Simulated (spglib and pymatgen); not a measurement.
A powder of Tl2WCl6 is cubic.

Simulated powder pattern, Mo Kα, λ = 0.71073 Å (kinematic, ideal powder, no thermal factors, no anomalous dispersion; the 18 strongest lines at most, above 1 %, up to 2θ = 45°):

```json
[
 {"2θ (°)": "7.15", "I/Imax (%)": "30"},
 {"2θ (°)": "8.26", "I/Imax (%)": "8.2"},
 {"2θ (°)": "11.69", "I/Imax (%)": "100"},
 {"2θ (°)": "13.72", "I/Imax (%)": "17"},
 {"2θ (°)": "14.33", "I/Imax (%)": "30"},
 {"2θ (°)": "16.56", "I/Imax (%)": "52"},
 {"2θ (°)": "20.32", "I/Imax (%)": "52"},
 {"2θ (°)": "21.56", "I/Imax (%)": "8.5"},
 {"2θ (°)": "23.50", "I/Imax (%)": "39"},
 {"2θ (°)": "24.59", "I/Imax (%)": "8.7"},
 {"2θ (°)": "26.32", "I/Imax (%)": "26"},
 {"2θ (°)": "27.63", "I/Imax (%)": "13"},
 {"2θ (°)": "28.89", "I/Imax (%)": "14"},
 {"2θ (°)": "31.26", "I/Imax (%)": "32"},
 {"2θ (°)": "35.57", "I/Imax (%)": "16"},
 {"2θ (°)": "37.57", "I/Imax (%)": "19"},
 {"2θ (°)": "41.31", "I/Imax (%)": "14"},
 {"2θ (°)": "43.08", "I/Imax (%)": "17"}
]
```

Q: Index the lines and give the lattice centring and cell parameters.

A: Centring F, a = b = c = 9.8710 Å, α = β = γ = 90.00°. Lines: 7.15° (111), 8.26° (200), 11.69° (220), 13.72° (311), 14.33° (222), 16.56° (400), 20.32° (422), 21.56° (511)+(333), 23.50° (440), 24.59° (531), 26.32° (620), 27.63° (622), 28.89° (444), 31.26° (642), 35.57° (822)+(660), 37.57° (840), 41.31° (844), 43.08° (862)+(10 2 0). The structure behind the pattern has space group Fm-3m (No. 225); the lines alone need not fix it.

Coordinates from mp-29556 of the Materials Project (computed, not measured). Analysis: spglib and pymatgen, 0.01 Å.
